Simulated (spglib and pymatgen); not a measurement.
# V₂O₅ structure problem

```cif
data_O20V8
_chemical_formula_sum 'V8 O20'
_space_group_name_H-M_alt 'C2/c'
_space_group_IT_number 15
_space_group_name_Hall '-C 2yc'
_cell_length_a 12.05120
_cell_length_b 4.72428
_cell_length_c 5.39245
_cell_angle_alpha 90.000
_cell_angle_beta 103.645
_cell_angle_gamma 90.000
loop_
_atom_site_label
_atom_site_type_symbol
_atom_site_symmetry_multiplicity
_atom_site_Wyckoff_symbol
_atom_site_fract_x
_atom_site_fract_y
_atom_site_fract_z
_atom_site_occupancy
V1 V 8 f 0.35712 0.25974 0.25266 1
O1 O 8 f 0.39004 0.06017 0.51755 1
O2 O 8 f 0.20344 0.07018 0.13158 1
O3 O 4 e 0.00000 0.11477 0.75000 1
```

### Question
With the formal charges V +5, O -2, give the electrostatic site potentials and the Ewald energy per formula unit.

### Answer
Ewald energy -407.48 eV per V2O5 (-39315 kJ/mol). Potentials: V (8f) -54.42 V, O (8f at 0.390, 0.060, 0.518) 25.37 V, O (8f at 0.203, 0.070, 0.132) 29.60 V, O (4e) 25.45 V (zero of potential: the cell average). This is the point-charge term alone, without repulsion, polarisation or covalency.

The structure is the DFT-relaxed one (GGA, GGA+U or r2SCAN) of Materials Project entry mp-542844. Analysis: spglib and pymatgen, 0.01 Å.
